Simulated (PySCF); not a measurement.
Gas-phase reaction: BH3 + 2 N = HBNH + NH

Energies from PySCF (xtb for GFN2), thermal terms from the rigid-rotor harmonic-oscillator model, ideal gas at 1 bar. † marks an energy on the PBE0/def2-TZVP geometry and frequencies; other levels use their own. MP2 and CCSD(T) freeze the core. Open shells (unrestricted): N (multiplicity 4), NH (multiplicity 3); the rest are closed-shell singlets. GFN2 has no spin-polarisation term. HBNH: computed as isolated molecules; such fragments, hydroxides, amides, oligomers or adducts are transient or little studied in the gas. MP2 isn't extrapolated to the basis-set limit; its ΔH°(298 K) is -586.7 kJ in def2-SVP and -624.4 kJ in def2-TZVPP. CCSD(T) isn't extrapolated to the basis-set limit; its ΔH°(298 K) is -559.0 kJ in def2-SVP and -591.5 kJ in def2-TZVPP. The harmonic model lacks anharmonicity and excited electronic states, which grow with temperature; levels with a mode under 35 cm⁻¹ are left out.

ΔH° and ΔS° at 298 K: CCSD(T)/def2-TZVPP† -591 kJ, -104 J/K; GFN2-xTB -1095 kJ, -102 J/K; M06-2X/def2-TZVP† -635 kJ, -104 J/K; MP2/def2-SVP† -587 kJ, -104 J/K; MP2/def2-TZVPP† -624 kJ, -104 J/K.

With the heat capacities included, give log10 K (1 bar) at 500, 600, 1000, 1200, 2000 K from CCSD(T)/def2-TZVPP†, GFN2-xTB, M06-2X/def2-TZVP†, MP2/def2-SVP†, MP2/def2-TZVPP†.


| T (K) | CCSD(T)/def2-TZVPP† | GFN2-xTB | M06-2X/def2-TZVP† | MP2/def2-SVP† | MP2/def2-TZVPP† |
|---|---|---|---|---|---|
| 500 | 56.4 | 109.0 | 60.9 | 55.9 | 59.8 |
| 600 | 46.1 | 89.9 | 49.8 | 45.6 | 48.9 |
| 1000 | 25.4 | 51.8 | 27.7 | 25.2 | 27.2 |
| 1200 | 20.3 | 42.2 | 22.2 | 20.1 | 21.7 |
| 2000 | 9.9 | 23.1 | 11.0 | 9.8 | 10.8 |
